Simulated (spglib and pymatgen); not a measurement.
The cell below is in an arbitrary setting: basis, origin, orientation and order of atoms are not standard.

```xyz
12
Lattice="-2.7610 -3.5905 5.6531 -7.6436 3.6882 -1.3907 -9.4793 -0.1620 -1.5117" Properties=species:S:1:pos:R:3 pbc="T T T"
Pd    -8.1042     0.3849     1.6592
Pd    -7.8828     0.3715    -1.2718
Pd   -10.7124    -0.7669     2.6368
Pd   -13.2136     0.4564     1.6618
Pd   -10.6054     1.6081     0.6841
Pd   -15.6242    -0.7995     2.9552
Pd    -3.0305     0.3721     0.3303
Pd   -15.1729     1.4788    -1.1460
Tl    -5.4324    -0.8839     1.4976
Tl    -8.2418    -1.9630     3.2140
Tl   -13.1138    -2.0068     3.2842
Tl   -10.0397    -1.0021    -0.0843
```

Q: Reduce this cell to its standard setting and name the space group.

A: Orthorhombic, point group mmm, Pearson symbol oP12; the primitive cell holds 12 atoms. Sites, in one of the equivalent choices of origin:

Space group Pnma (No. 62); a = 5.854 Å, b = 4.267 Å, c = 8.600 Å, α = β = γ = 90.00°

```json
[
 {"atom": "Tl", "site": "4c", "symmetry": ".m.", "x": "0.1785", "y": "0.7500", "z": "0.3979"},
 {"atom": "Pd", "site": "4c", "symmetry": ".m.", "x": "0.1570", "y": "0.7500", "z": "0.0720"},
 {"atom": "Pd", "site": "4c", "symmetry": ".m.", "x": "0.4305", "y": "0.2500", "z": "0.2342"}
]
```

The structure is the DFT-relaxed one (GGA, GGA+U or r2SCAN) of Materials Project entry mp-1101944. Analysis: spglib and pymatgen, 0.01 Å.
